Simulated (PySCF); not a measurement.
Gas-phase reaction: SnHCl3 + 3 SnHCl = 3 SnCl2 + SnH4

Method: PySCF energies plus ideal-gas RRHO corrections (1 bar). † marks an energy on the PBE0/def2-TZVP geometry and frequencies; other levels use their own. CCSD(T) freezes the core. All species are closed-shell singlets. Sn: scalar-relativistic def2 core potential, no spin-orbit coupling. SnHCl3, SnHCl: computed as isolated molecules; such fragments, hydroxides, amides, oligomers or adducts are transient or little studied in the gas. CCSD(T) isn't extrapolated to the basis-set limit.

| level | ΔH°(298 K), kJ |
|---|---|
| CCSD(T)/def2-SVP† | -177 |
| PBE/def2-SVP | -217 |
| PBE0/def2-QZVP† | [?] |
| PBE0/def2-SVP† | [?] |
| PBE0/def2-TZVP | -204 |
| LDA/def2-TZVP† | [?] |

Task: Fill in the missing entries.

Result: 
- PBE0/def2-QZVP†, ΔH°(298 K), kJ: -204
- PBE0/def2-SVP†, ΔH°(298 K), kJ: -206
- LDA/def2-TZVP†, ΔH°(298 K), kJ: -226
